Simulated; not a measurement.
A geometry optimisation was started from the structure below. Bi(CH3)3, start shape: pyramidal, angles summing to 284°.

```xyz
13

Bi     0.0000     0.0000     1.2037
C      1.8554     0.0000     0.0443
H      2.7084     0.0000     0.7228
H      1.8917    -0.8898    -0.5842
H      1.8917     0.8898    -0.5842
C     -0.9277     1.6068     0.0443
H     -0.2797     1.8740    -0.7905
H     -1.8914     1.2701    -0.3378
H     -1.0748     2.4780     0.6827
C     -0.9277    -1.6068     0.0443
H     -0.2797    -1.8740    -0.7905
H     -1.0748    -2.4780     0.6827
H     -1.8914    -1.2701    -0.3378
```
Charge 0, spin multiplicity 1.

Task: Describe the outcome of relaxing it with B3LYP (VWN5)-D3(BJ)/def2-TZVP with def2 ECPs, restricted as run.

Result: After 14 energy evaluations the energy has fallen by 5.58 kcal/mol and the intended bonds are there, in a shape that is pyramidal, angles summing to 279°. The end point (Cs): first-order saddle, 100i cm⁻¹. The lowest imaginary mode moves mainly H4, H5, H3. The symmetry of the start probably held the run here.
Followed downhill from there, the structure relaxes by a further 0.58 kcal/mol and now the bonds are those of the previous point, in a shape that is pyramidal, angles summing to 279° (now against before: another conformation, C–Bi–C–H torsions 46/47° against 13/46/47°). The end point (C3v): minimum.

Final distances Bi1–C2 2.280 Å, Bi1–C6 2.280 Å, Bi1–C10 2.280 Å; angles at Bi1 93, 93, 93°.

Spin–orbit coupling is left out, which matters for heavy atoms. Bonds are judged by distance (1.2 times the sum of covalent radii, 1.32 for bridging hydrogen, 1.5 where pieces are held stiffly; atoms across a flat four-ring of two O, N, S or halogen bridges, and doubly bridged s-block atoms, are not joined).
